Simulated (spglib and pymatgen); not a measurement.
Tb₂ReB₆ in Pbam

```cif
data_B24Re4Tb8
_chemical_formula_sum 'Tb8 Re4 B24'
_space_group_name_H-M_alt 'Pbam'
_space_group_IT_number 55
_space_group_name_Hall '-P 2 2ab'
_cell_length_a 9.19377
_cell_length_b 11.57789
_cell_length_c 3.69914
_cell_angle_alpha 90.000
_cell_angle_beta 90.000
_cell_angle_gamma 90.000
loop_
_atom_site_label
_atom_site_type_symbol
_atom_site_symmetry_multiplicity
_atom_site_Wyckoff_symbol
_atom_site_fract_x
_atom_site_fract_y
_atom_site_fract_z
_atom_site_occupancy
Tb1 Tb 4 g 0.32380 0.41390 0.00000 1
Tb2 Tb 4 g 0.44260 0.13060 0.00000 1
Re1 Re 4 g 0.13840 0.17920 0.00000 1
B1 B 4 h 0.05340 0.06740 0.50000 1
B2 B 4 h 0.24830 0.08190 0.50000 1
B3 B 4 h 0.29110 0.23450 0.50000 1
B4 B 4 h 0.13100 0.31380 0.50000 1
B5 B 4 h 0.48320 0.28830 0.50000 1
B6 B 4 h 0.10020 0.47190 0.50000 1
```

### Question
Decompose the zone-centre vibrations into irreducible representations and say which are IR or Raman active.

### Answer
Point group mmm, 36 atoms in the primitive cell, 108 modes. Γ = 18Ag + 18B1g + 9B2g + 9B3g + 9Au + 9B1u + 18B2u + 18B3u. Acoustic: B1u + B2u + B3u. IR active: 8B1u + 17B2u + 17B3u. Raman active: 18Ag + 18B1g + 9B2g + 9B3g. Silent: 9Au. (Labels as in phonopy's character tables, standard setting.)

Structure: Materials Project mp-1198929, relaxed with DFT. (spglib and pymatgen; tolerance 0.01 Å.)
